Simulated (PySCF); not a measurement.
Gas-phase reaction: SiH2Cl + CH3SiCl3 + C3H7 (n-propyl) = 2 (CH3)2SiCl2

Energies from PySCF, thermal terms from the rigid-rotor harmonic-oscillator model, ideal gas at 1 bar. † marks an energy on the PBE0/def2-TZVP geometry and frequencies; other levels use their own. MP2 freezes the core. 6-31G* has spherical d functions here. Open shells (unrestricted): SiH2Cl (multiplicity 2), C3H7 (n-propyl) (multiplicity 2); the rest are closed-shell singlets. No R ln 2 is added for the mirror-image form of C3H7 (n-propyl). SiH2Cl: computed as isolated molecules; such fragments, hydroxides, amides, oligomers or adducts are transient or little studied in the gas. MP2 isn't extrapolated to the basis-set limit; its ΔH°(298 K) is -467.9 kJ in def2-SVP and -502.3 kJ in def2-TZVPP. The harmonic model lacks anharmonicity and excited electronic states, which grow with temperature; levels with a mode under 35 cm⁻¹ are left out. Internal rotation in CH3SiCl3, C3H7 (n-propyl), (CH3)2SiCl2 is treated as a harmonic vibration of one conformer, which makes the entropy rough.

ΔH° and ΔS° at 298 K: BLYP/def2-TZVP† -432 kJ, -181 J/K; HF/6-31G* -366 kJ, -181 J/K; MP2/def2-TZVPP† -502 kJ, -181 J/K; PBE/def2-SVP -451 kJ, -179 J/K.

Question: With the heat capacities included, give log10 K (1 bar) at 500, 800, 1200, 1800, 2500 K from BLYP/def2-TZVP†, HF/6-31G*, MP2/def2-TZVPP†, PBE/def2-SVP.

Answer: 
```tsv
T (K)	BLYP/def2-TZVP†	HF/6-31G*	MP2/def2-TZVPP†	PBE/def2-SVP
500	35.7	28.8	43.1	37.8
800	19.0	14.6	23.6	20.3
1200	9.8	6.8	12.8	10.7
1800	3.7	1.7	5.7	4.4
2500	0.4	-1.1	1.8	0.9
```
